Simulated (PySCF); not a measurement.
Gas-phase reaction: H₂O₂ ⇌ O₂ + 2 H

Energies from PySCF, thermal terms from the rigid-rotor harmonic-oscillator model, ideal gas at 1 bar. 'Table' is the NASA 1993 thermochemical table (part measured, part estimated). S°(298 K) at PBE0/def2-TZVP differs from the NASA 1993 table for H₂O₂ (-8 J/mol/K); whether the harmonic model or the table's entry is off was not settled. † marks an energy on the PBE0/def2-TZVP geometry and frequencies; other levels use their own. MP2 and CCSD(T) freeze the core. Open shells (unrestricted): O₂ (multiplicity 3), H (multiplicity 2); the rest are closed-shell singlets. For this reaction the table lies outside the span of B3LYP, CCSD(T), M06-2X, MP2, PBE0, r2SCAN, ωB97M-V, ωB97X-V in their largest bases here; which side is off was not settled. No R ln 2 is added for the mirror-image form of H₂O₂. MP2 isn't extrapolated to the basis-set limit; its ΔH°(298 K) is 480.9 kJ in def2-SVP and 540.3 kJ in def2-TZVPP. CCSD(T) isn't extrapolated to the basis-set limit; its ΔH°(298 K) is 505.0 kJ in def2-SVP and 555.7 kJ in def2-TZVPP. The harmonic model lacks anharmonicity and excited electronic states, which grow with temperature; levels with a mode under 35 cm⁻¹ are left out. Internal rotation in H₂O₂ is treated as a harmonic vibration of one conformer, which makes the entropy rough.

```
level                ΔH°(298 K), kJ  minus table  ΔG°(1200 K), kJ
-------------------  --------------  -----------  ---------------
table                         572.3            -            314.9
CCSD(T)/def2-TZVPP†           555.7        -16.6            289.5
MP2/def2-SVP†                 480.9        -91.4            214.7
MP2/def2-TZVPP†               540.3        -32.0            274.1
PBE/def2-SVP                  496.1        -76.2            232.6
PBE0/def2-SVP†                503.2        -69.1            237.0
PBE0/def2-TZVP                519.8        -52.5            253.6
ωB97M-V/def2-TZVP†            550.4        -21.9            284.1
ωB97X-V/def2-TZVP†            531.4        -40.9            265.2
```
